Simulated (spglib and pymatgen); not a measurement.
# Er(Ni₂As)₂: one structure

```yaml
crystal:
  lattice:
    - [7.17273, 0.00000, 0.00000]
    - [0.00000, 7.17273, 0.00000]
    - [0.00000, 0.00000, 3.72570]
  atoms:
    - { symbol: Er, position: [0.00000, 0.00000, 0.50000] }
    - { symbol: Er, position: [0.50000, 0.50000, 0.00000] }
    - { symbol: Ni, position: [0.34522, 0.08776, 0.00000] }
    - { symbol: Ni, position: [0.65478, 0.91224, 0.00000] }
    - { symbol: Ni, position: [0.41224, 0.84522, 0.50000] }
    - { symbol: Ni, position: [0.58776, 0.15478, 0.50000] }
    - { symbol: Ni, position: [0.84522, 0.41224, 0.50000] }
    - { symbol: Ni, position: [0.15478, 0.58776, 0.50000] }
    - { symbol: Ni, position: [0.91224, 0.65478, 0.00000] }
    - { symbol: Ni, position: [0.08776, 0.34522, 0.00000] }
    - { symbol: As, position: [0.21827, 0.78173, 0.00000] }
    - { symbol: As, position: [0.78173, 0.21827, 0.00000] }
    - { symbol: As, position: [0.71827, 0.71827, 0.50000] }
    - { symbol: As, position: [0.28173, 0.28173, 0.50000] }
```

Q: Give the reciprocal lattice vectors (with 2π) and the volume of the Brillouin zone.

A: rows in 1/Å:
```
0.8760  0.0000  0.0000
0.0000  0.8760  0.0000
0.0000  0.0000  1.6864
```

Zone volume 1.294 Å⁻³.

Q: How many irreducible k-points remain of a Γ-centred 6×6×12 mesh, with time reversal?

A: 70 of 432.

Structure: Materials Project mp-510482, relaxed with DFT. By spglib and pymatgen, symprec 0.01 Å.
